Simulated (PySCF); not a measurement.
Gas-phase reaction: 2 SnF3 + H2 ⇌ 2 SnF2 + 2 HF

Computed with PySCF and rigid-rotor harmonic-oscillator thermochemistry at 1 bar. † marks an energy on the PBE0/def2-TZVP geometry and frequencies. MP2 freezes the core. Open shells (unrestricted): SnF3 (multiplicity 2); the rest are closed-shell singlets. Sn: scalar-relativistic def2 core potential, no spin-orbit coupling. SnF3: computed as isolated molecules; such fragments, hydroxides, amides, oligomers or adducts are transient or little studied in the gas. MP2 isn't extrapolated to the basis-set limit.

MP2/def2-SVP† gives ΔH°(298 K) = -147 kJ.

### Question
What do LDA/def2-TZVP†, PBE/def2-TZVP†, ωB97M-V/def2-TZVP† give?

### Answer
LDA/def2-TZVP†: -172 kJ; PBE/def2-TZVP†: -167 kJ; ωB97M-V/def2-TZVP†: -173 kJ. For scale, ΔH°(298 K) is -147 kJ at this level, -173 kJ at ωB97M-V/def2-TZVP†, and runs from -215 to -123 kJ over the 17 levels computed.
